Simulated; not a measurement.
# Ta2NOF MXene monolayer in a perpendicular field, part 2 of 2

Wanted: the out-of-plane response of the Ta2NOF MXene monolayer. A positive field points along +c.

Plane-wave DFT, PBE-D3(BJ), built-in PAW.

So far. Step 2 (Relaxing the slab): The lattice constant a goes from 3.155 to 3.145 Å.

**3. Single point, field 0**

A sawtooth potential applies the field, turning back in the middle of the vacuum. With the dipole correction the typed value is the field outside the slab. The induced dipole is small, so the SCF threshold is tight.

The cell differs from the one that the last finished run ended in (c 40.551 → 22.748 Å).

input.yaml reads:

```yaml
crystal:
  lattice:
    - [3.1446639407, 0.0, 0.0]
    - [-1.5723319703, 2.723358859, 0.0]
    - [0.0, 0.0, 22.7482636809]
  atoms:
    - { symbol: F, position: [0.3333333333, 0.6666666667, 0.3956345911] }
    - { symbol: Ta, position: [0.6666666667, 0.3333333333, 0.4585046831] }
    - { symbol: "N", position: [0.0, 0.0, 0.5046624139] }
    - { symbol: Ta, position: [0.3333333333, 0.6666666667, 0.5579233842] }
    - { symbol: O, position: [0.6666666667, 0.3333333333, 0.6043654089] }
kpoints:
  mp_grid: { grid: [18, 18, 1] }
  band_path:
    path: [[0, 0, 0], [0.5, 0, 0], [0.33333333, 0.33333333, 0], [0, 0, 0]]
    npoints: 16
hamiltonian:
  xc: pbe
  dispersion: d3bj
scf:
  occupations: { method: fermi_dirac, width: 0.02585 }
  convergence: { dr2_threshold: 1.0e-10 }
efield:
  axis: 3
  dipole_correction: true
  ramp_position: 0.97
  ramp_width: 0.06
  amplitude: 0
output:
  dos: { projected: true, e_range: [-6, 5] }
  write_potential: true
  write_density: true
  volumetric_format: npy
  elf: true
```

Run with:

```sh
> dft run input.yaml --threads 2 --pin off --max-ram 3072MiB --backend cpu --events-out ev --progress --plain --runs-dir out
```

Numbers of over 12 decimals in the logs are rounded to 6 here.

The program printed:

```text
[...]
Crystal: 5 atoms, lattice volume = 194.817 Å³
Basis set: ecut = 420 eV, 3773 PW (Γ)
Bands: 27, of which v1, the nominal top of the filled ones, is band 22 counted from 1 (21 counted from 0)
Symmetry: 6 space group operations
[...]
k-points: 37 of 324 (time reversal used)
[...]
SCF iter   1: F=—  HF=-21628.584083 eV  |F-HF|=—  |Δ(HF+E_count)|=         —  Δρ=5.33e-3  dr2=1.26e-1  ethr=1.77e-3  p=-0.060 e·Å  D=-5.61e-2 V/Å  ΔV_dip=1.28 eV  dr2_dipole=1.50e-2  V_vac-E_F(+/−)=5.59/4.32 eV  ⟨swp⟩=9.6  Hψ=6050  notcnv=0
efield: sawtooth ramp at fractional position 0.9700 (set: `efield.ramp_position`, or a place that a band, a saddle search or an elastic batch's reference lends), width 0.0600; the density the first Hamiltonian is built on has a dipole p = -0.060 e·Å; the dipole correction subtracts the counter field D = -5.61e-2 V/Å, which shifts the + side's vacuum level by +1.28 eV against the − side's; the planar-averaged density in the ramp window peaks in size at 1.3e-5 e/Å³
[...]
SCF iter   2: F=—  HF=-21628.590710 eV  |F-HF|=—  |Δ(HF+E_count)|=   6.63e-3  Δρ=4.19e-3  dr2=1.84e-1  ethr=2.86e-4  p=-0.026 e·Å  D=-2.41e-2 V/Å  ΔV_dip=0.55 eV  dr2_dipole=3.80e-2  V_vac-E_F(+/−)=4.50/3.95 eV  ⟨swp⟩=4.0  Hψ=2285  notcnv=0  defer=19
[...]
SCF iter  10: F=-21628.573017 eV  HF=-21628.573017 eV  |F-HF|=1.49e-10  |Δ(HF+E_count)|=   2.82e-9  Δρ=2.43e-7  dr2=9.97e-11  ethr=1.00e-12  p=-0.048 e·Å  D=-4.46e-2 V/Å  ΔV_dip=1.02 eV  dr2_dipole=8.57e-12  V_vac-E_F(+/−)=4.95/3.93 eV  ⟨swp⟩=5.7  Hψ=4152  notcnv=0
SCF 1 converged in 10 iterations: F = -21628.573017 eV  dr2 = 9.97e-11
[...]
NSCF: frozen V_eff on 49 k-points
efield: sawtooth ramp at fractional position 0.9700 (kept from the solve that this one continues, or follows in the run), width 0.0600; the density the first Hamiltonian is built on has a dipole p = -0.048 e·Å; the dipole correction subtracts the counter field D = -4.46e-2 V/Å, which shifts the + side's vacuum level by +1.02 eV against the − side's; the planar-averaged density in the ramp window peaks in size at 1.9e-6 e/Å³
[...]
SCF converged after 10 iterations
Free energy (F): -21628.573017 eV
[...]
Internal energy: -21628.570133 eV  (E = F + TS)
E sigma→0 (E₀):  -21628.571575 eV
Entropy (-TS):   -0.002885 eV (-0.577 meV/atom)
Fermi energy:    1.747526 eV
Dipole field:    D = -0.044643 V/Å  (p = -0.048064 e·Å, saw-weighted, corrected)
Work function:   Φ+ = 4.9468 eV   Φ− = 3.9312 eV
Levels:          The Fermi level and band energies are counted from a zero that moves with the ramp; work functions are not
[...]
--- Band table (eV; the first three rows and the last of 37) ---
  k-point 0: bands = [... 18 lower, -3.3185, -3.2833, 0.1405, 0.1405, 1.1389, 2.6446, 2.8080, 3.2254, ... 1 higher]
  k-point 1: bands = [... 18 lower, -3.3519, -3.1317, 0.0556, 0.2068, 1.1754, 2.7013, 2.7841, 3.2959, ... 1 higher]
  k-point 2: bands = [... 18 lower, -3.4353, -3.0084, -0.1549, 0.4022, 1.1989, 2.7142, 2.9772, 3.4766, ... 1 higher]
  k-point 36: bands = [... 18 lower, -3.5600, -3.3660, 0.6462, 0.9593, 1.3875, 3.5518, 3.7832, 4.5939, ... 1 higher]
```

It took 20 s on 2 threads of Arm Neoverse V1, shared host; peak memory 0.53 GiB; 41 s of CPU time.

This step gave:

| Property | Result |
| --- | --- |
| energy at zero smearing | -21628.5716 eV |
| work function, upper face | 4.947 eV |
| work function, lower face | 3.931 eV |
| dipole along the normal | -0.04806 e·Å |
| step between the vacuum levels | 1.016 eV |

Running mean over a fixed 2.7 Å (it still follows the layers) of the planar mean; the ramp of the sawtooth is left out. Electron's electrostatic potential energy less the Fermi level against z:

z (Å), electron's electrostatic potential energy less the Fermi level (eV) and a bar from the least value:
```
      3.0        3.9 #############################
      3.5        3.9 #############################
      4.0        3.9 #############################
      4.5        3.9 #############################
      5.0        3.9 #############################
      5.5        3.9 #############################
      6.0        3.9 #############################
      6.5        3.9 ############################
      7.0        3.8 ############################
      7.5        2.7 ###########################
      8.0        0.8 ########################
      8.5       -1.5 #####################
      9.0       -5.2 ###############
      9.5       -9.3 #########
     10.0      -12.2 #####
     10.5      -13.5 ###
     11.0      -14.5 ##
     11.5      -15.7 
     12.0      -15.1 #
     12.5      -14.1 ##
     13.0      -12.2 #####
     13.5       -9.4 #########
     14.0       -5.3 ###############
     14.5       -1.1 #####################
     15.0        2.2 ##########################
     15.5        4.3 #############################
     16.0        4.8 ##############################
     16.5        4.9 ##############################
     17.0        4.9 ##############################
     17.5        4.9 ##############################
     18.0        4.9 ##############################
     18.5        4.9 ##############################
     19.0        4.9 ##############################
     19.5        4.9 ##############################
```

The density of states has structure finer than the step of the table below, so its rows give means over 0.25 eV, whole bins alone (the curve runs from -6 to 1.17 eV). Peaks (eV: height): -5.390: 17.6, -5.060: 15.7, -4.700: 8.41, -2.800: 2.65, -0.540: 3.31, 0.970: 3.95.

Density of states against energy, zero at the Fermi level; means over each step:

| energy (eV) | density of states (states/eV a cell) |
| --- | --- |
| -5.75 | 0.290 |
| -5.50 | 3.99 |
| -5.25 | 5.30 |
| -5.00 | 4.71 |
| -4.75 | 2.60 |
| -4.50 | 0 |
| -4.25 | 0 |
| -4.00 | 0 |
| -3.75 | 0 |
| -3.50 | 0 |
| -3.25 | 0 |
| -3.00 | 0 |
| -2.75 | 1.65 |
| -2.50 | 1.68 |
| -2.25 | 1.74 |
| -2.00 | 1.79 |
| -1.75 | 0.764 |
| -1.50 | 1.33 |
| -1.25 | 1.43 |
| -1.00 | 0.998 |
| -0.75 | 1.13 |
| -0.50 | 1.82 |
| -0.25 | 1.17 |
| 0.00 | 1.15 |
| 0.25 | 1.03 |
| 0.50 | 1.03 |
| 0.75 | 1.11 |
| 1.00 | 2.54 |

Projected DOS per atom over height of the atomic layer and energy from the Fermi level. Layers: F Ta N Ta O from below.

Ten even steps from '0' (0.00 states/eV) to '9' (3.82 states/eV), each cell a mean:
```
03020
01000
01000
01000
01000
02010
01000
01010
01000
01010
02010
01011
00000
00000
00000
00000
00000
00000
00104
00119
00017
00000
```
Columns: height of the atomic layer (Å) from 9 to 13.7 (not evenly spaced); rows upwards: energy from the Fermi level (eV) from -5.96 to 1.15.

Electronic bands along the path, in eV, zero at the Fermi level:

| point | band 19 | band 20 | band 21 | band 22 | band 23 | band 24 | band 25 | band 26 |
| --- | --- | --- | --- | --- | --- | --- | --- | --- |
| Γ | -5.07 | -5.03 | -1.61 | -1.61 | -0.61 | 0.90 | 1.06 | 1.48 |
| halfway | -5.35 | -4.84 | -2.51 | -0.45 | -0.35 | 1.18 | 2.01 | 2.16 |
| M | -5.51 | -5.17 | -2.83 | 1.20 | 1.29 | 1.52 | 2.06 | 2.98 |
| halfway | -5.44 | -5.05 | -2.36 | 0.30 | 0.61 | 1.54 | 2.29 | 2.78 |
| K | -5.31 | -5.11 | -1.10 | -0.79 | -0.36 | 1.80 | 2.04 | 2.85 |
| halfway | -5.42 | -4.80 | -2.01 | -1.60 | 0.74 | 1.73 | 1.81 | 1.89 |
| Γ | -5.07 | -5.03 | -1.61 | -1.61 | -0.61 | 0.90 | 1.06 | 1.48 |

Valence density in the ca plane at fractional y = 0.333, with atoms of Ta and O within 0.2 Å of it. It is the smooth field of the valence electrons, not physical close to the nuclei.

Values in e/Å³, 5 rows by 16 columns, each cell a mean:
```
0.0 0.0 0.0 0.0 0.0 0.0 0.0 0.1 1.8 1.6 0.3 0.7 1.5 0.1 0.0 0.0
0.0 0.0 0.0 0.0 0.0 0.0 0.0 0.1 3.3 2.9 0.3 1.5 4.7 0.2 0.0 0.0
0.0 0.0 0.0 0.0 0.0 0.0 0.0 0.1 1.9 1.7 0.3 0.7 1.6 0.1 0.0 0.0
0.0 0.0 0.0 0.0 0.0 0.0 0.0 0.3 0.3 0.5 0.5 0.6 0.2 0.0 0.0 0.0
0.0 0.0 0.0 0.0 0.0 0.0 0.0 0.3 0.3 0.5 0.5 0.6 0.2 0.0 0.0 0.0
```
Columns run along c (16.0 Å, from fractional 0.08 to 0.78 of the cell), rows up along a (3.1 Å). Atoms in or near the plane, at fractional coordinates: Ta at (0.46, 0.67), O at (0.60, 0.67).

Electrostatic potential energy in the ca plane at fractional y = 0.333, with atoms of Ta and O within 0.2 Å of it. With pseudopotentials it is smooth inside the atoms' cores, unlike the true potential.

Values in eV, 5 rows by 16 columns, each cell a mean:
```
  6   6   6   6   6   6   5   0 -27 -24  -2  -6 -11   6   7   6
  6   6   6   6   6   6   5  -2 -39 -36  -1 -13 -35   6   7   6
  6   6   6   6   6   6   5   0 -27 -24  -2  -7 -12   6   7   6
  6   6   6   6   6   6   5   2  -4  -4  -8 -13   2   6   6   6
  6   6   6   6   6   6   5   2  -4  -4  -8 -13   2   6   6   6
```
Columns run along c (16.0 Å, from fractional 0.08 to 0.78 of the cell; values clipped at the 3rd and 97th percentile), rows up along a (3.1 Å). Atoms in or near the plane, at fractional coordinates: Ta at (0.46, 0.67), O at (0.60, 0.67).

ELF in the ca plane at fractional y = 0.333, with atoms of Ta and O within 0.2 Å of it. It is the smooth field of the valence electrons, not physical close to the nuclei.

Values, 5 rows by 16 columns, each cell a mean:
```
0.00 0.00 0.01 0.08 0.28 0.56 0.29 0.21 0.70 0.60 0.09 0.00 0.00 0.00 0.00 0.00
0.00 0.00 0.00 0.03 0.49 0.42 0.34 0.34 0.61 0.75 0.16 0.00 0.00 0.00 0.00 0.00
0.00 0.00 0.01 0.09 0.29 0.55 0.28 0.22 0.69 0.60 0.09 0.00 0.00 0.00 0.00 0.00
0.00 0.00 0.06 0.37 0.22 0.25 0.40 0.24 0.21 0.13 0.01 0.00 0.00 0.00 0.00 0.00
0.00 0.00 0.06 0.38 0.22 0.24 0.41 0.23 0.19 0.12 0.01 0.00 0.00 0.00 0.00 0.00
```
Columns run along c (16.0 Å, from fractional 0.23 to 0.93 of the cell), rows up along a (3.1 Å). Atoms in or near the plane, at fractional coordinates: Ta at (0.46, 0.67), O at (0.60, 0.67).

The work function of the upper face is 4.95 eV.

**4. Atoms held, field 0.1 V/Å**

input.yaml: that of step 3 with these lines changed.

```diff
@@ -27,5 +27,4 @@
   ramp_width: 0.06
-  amplitude: 0
+  amplitude: 0.1
 output:
-  dos: { projected: true, e_range: [-6, 5] }
   write_potential: true
@@ -33,2 +32 @@
   volumetric_format: npy
-  elf: true
```

The program printed:

```text
[...]
Crystal: 5 atoms, lattice volume = 194.817 Å³
Basis set: ecut = 420 eV, 3773 PW (Γ)
Bands: 27, of which v1, the nominal top of the filled ones, is band 22 counted from 1 (21 counted from 0)
Symmetry: 6 space group operations
[...]
k-points: 37 of 324 (time reversal used)
[...]
k-point 0: bands = [... 18 lower, -3.3005, -3.2594, 0.1530, 0.1530, 1.1469, 2.6562, 2.7944, 3.2372, ... 1 higher]
  k-point 1: bands = [... 18 lower, -3.3336, -3.1098, 0.0677, 0.2191, 1.1851, 2.7037, 2.7796, 3.3078, ... 1 higher]
  k-point 2: bands = [... 18 lower, -3.4161, -2.9859, -0.1429, 0.4142, 1.2106, 2.7096, 2.9770, 3.4887, ... 1 higher]
  k-point 36: bands = [... 18 lower, -3.5341, -3.3372, 0.6561, 0.9684, 1.4004, 3.5662, 3.7947, 4.6043, ... 1 higher]
[key lines of the parts left out:]
SCF converged after 13 iterations
Free energy (F): -21628.569494 eV
Fermi energy:    1.757517 eV
Dipole field:    D = -0.020811 V/Å  (p = -0.022406 e·Å, saw-weighted, corrected)
```

Wall time 22 s (2 threads); peak memory 0.52 GiB; 43 s of CPU time.

The dipole is -0.0224 e·Å, 0.0257 e·Å from its value without field.

**5. Single point, field -0.1 V/Å**

input.yaml: that of step 4 with these lines changed.

```diff
@@ -27,3 +27,3 @@
   ramp_width: 0.06
-  amplitude: 0.1
+  amplitude: -0.1
 output:
```

The program printed:

```text
[...]
Crystal: 5 atoms, lattice volume = 194.817 Å³
Basis set: ecut = 420 eV, 3773 PW (Γ)
Bands: 27, of which v1, the nominal top of the filled ones, is band 22 counted from 1 (21 counted from 0)
Symmetry: 6 space group operations
[...]
k-points: 37 of 324 (time reversal used)
[...]
k-point 0: bands = [... 18 lower, -3.3369, -3.3076, 0.1275, 0.1275, 1.1302, 2.6324, 2.8191, 3.2130, ... 1 higher]
  k-point 1: bands = [... 18 lower, -3.3707, -3.1541, 0.0428, 0.1939, 1.1649, 2.6952, 2.7892, 3.2834, ... 1 higher]
  k-point 2: bands = [... 18 lower, -3.4550, -3.0313, -0.1676, 0.3897, 1.1865, 2.7164, 2.9769, 3.4639, ... 1 higher]
  k-point 36: bands = [... 18 lower, -3.5865, -3.3952, 0.6357, 0.9496, 1.3741, 3.5368, 3.7713, 4.5829, ... 1 higher]
[key lines of the parts left out:]
SCF converged after 13 iterations
Free energy (F): -21628.579106 eV
Fermi energy:    1.736954 eV
Dipole field:    D = -0.068457 V/Å  (p = -0.073703 e·Å, saw-weighted, corrected)
```

Wall time 22 s (2 threads); peak memory 0.52 GiB; 43 s of CPU time.

The dipole is -0.0737 e·Å, -0.0256 e·Å from its value without field.

**6. Response, atoms held**

This step: plane-wave DFT, PBE-D3(BJ), built-in PAW; response to a field along the normal, atoms held.

The dipoles give the slope, and the difference of two potentials shows where the field is screened.

Numbers from this step:

| Item | Value |
| --- | --- |
| equivalent conductor thickness p/(ε₀AE) | 5.419 Å |
| distance between the outer atoms | 4.748 Å |

Table of dipole of the cell by applied field:

| applied field (V/Å) | dipole of the cell (e·Å) |
| --- | --- |
| -0.1000 | -0.0737 |
| 0.0000 | -0.0481 |
| 0.1000 | -0.0224 |

Local field over the applied field, running mean. From the potentials at -0.1 and 0.1 V/Å; running mean over 2.5 Å. Local field over applied field against z:

z (Å), local field over applied field and a bar:
```
     4.12      1.000 ##############################
     4.55      1.000 ##############################
     4.98      1.000 ##############################
     5.26      0.999 ##############################
     5.69      0.998 ##############################
     6.11      0.994 ##############################
     6.54      0.982 #############################
     6.82      0.965 #############################
     7.25      0.913 ###########################
     7.68      0.825 #########################
     8.10      0.713 #####################
     8.39      0.629 ###################
     8.81      0.497 ###############
     9.24      0.361 ###########
     9.67      0.239 #######
     9.95      0.174 #####
    10.38      0.099 ###
    10.81      0.051 #
    11.23      0.022 
    11.52      0.013 
    11.94      0.017 
    12.37      0.041 #
    12.80      0.095 ##
    13.08      0.145 ####
    13.51      0.252 #######
    13.93      0.388 ###########
    14.36      0.536 ################
    14.64      0.636 ###################
    15.07      0.770 #######################
    15.50      0.879 ##########################
    15.92      0.949 ############################
    16.21      0.973 #############################
    16.63      0.990 ##############################
    17.06      0.997 ##############################
    17.49      0.999 ##############################
    17.77      0.999 ##############################
    18.20      1.000 ##############################
    18.63      1.000 ##############################
```

Electrons, planar mean, per unit field. Induced electron density against z:

| z (Å) | induced electron density (e/Å³ per V/Å) |
| --- | --- |
| 4.12 | 2.6e-7 |
| 4.55 | 7.7e-7 |
| 4.98 | 1.8e-6 |
| 5.26 | 3.3e-6 |
| 5.69 | 9.1e-6 |
| 6.11 | 2.5e-5 |
| 6.54 | 6.9e-5 |
| 6.82 | 1.4e-4 |
| 7.25 | 3.9e-4 |
| 7.68 | 0.00104 |
| 8.10 | 0.00241 |
| 8.39 | 0.00327 |
| 8.81 | 0.00153 |
| 9.24 | 0.00197 |
| 9.67 | 6.5e-4 |
| 9.95 | 0.00112 |
| 10.38 | 0.0013 |
| 10.81 | 5.6e-4 |
| 11.23 | 3.3e-4 |
| 11.52 | -3.8e-4 |
| 11.94 | -6.4e-4 |
| 12.37 | -2.3e-4 |
| 12.80 | -4.0e-4 |
| 13.08 | -9.0e-5 |
| 13.51 | -0.00217 |
| 13.93 | -0.00177 |
| 14.36 | -0.00363 |
| 14.64 | -0.00303 |
| 15.07 | -0.00149 |
| 15.50 | -6.0e-4 |
| 15.92 | -2.2e-4 |
| 16.21 | -1.1e-4 |
| 16.63 | -3.7e-5 |
| 17.06 | -1.2e-5 |
| 17.49 | -3.8e-6 |
| 17.77 | -1.8e-6 |
| 18.20 | -6.1e-7 |
| 18.63 | -1.6e-7 |

By hand: between -0.1 and 0.1 V/Å the dipole changes by 0.05130 e·Å, a slope of 0.2565 e·Å²/V. A perfect conductor of thickness t has p = ε₀AEt, so t = 180.95 × 0.2565 / 8.564 = 5.42 Å (e/ε₀ = 180.95 V·Å, A in Å²).

The induced dipole is that of a conductor 5.42 Å thick.

**7. Outcome**

| Property | Result |
| --- | --- |
| gap without field | none |
| work function, upper face | 4.95 eV |
| step between the vacuum levels | 1.02 eV |
| equivalent conductor thickness, atoms held | 5.42 Å |

The induced dipole equals that of a perfect conductor 5.42 Å thick, while the outer atoms lie 4.75 Å apart. The two faces differ: the vacuum level above lies 1.02 eV higher than the one below. There is no gap over 0.03 eV, with or without the field. The main runs have no spin polarisation; a magnetic state could lie lower and would change these results. Spin-orbit coupling is left out, which matters for the bands of elements this heavy. The MXene's terminations sit over the metal atoms of its far layer; the site over carbon or nitrogen, which some compounds prefer, was not run.

[Logs are printed without paths, hosts, clocks, repeated set-up lines and the standing remarks that a program may print on its own settings, such as how far it seeks lower states.]

[Hosts, paths, dates, database ids (printed as entryN), source tags and the programs' standing remarks are cut or masked in the printed files.]

[Maps of the electrostatic potential energy from the program leave out the sawtooth potential of an applied field or a dipole correction, so their vacuum need not be flat; planar profiles and work functions include it.]

[The density of states shown here was stored with 400 of the rows of the run's finer table, so its peaks can read low, often by over a quarter, or be missed, and its means over a window can be off by a tenth or more.]
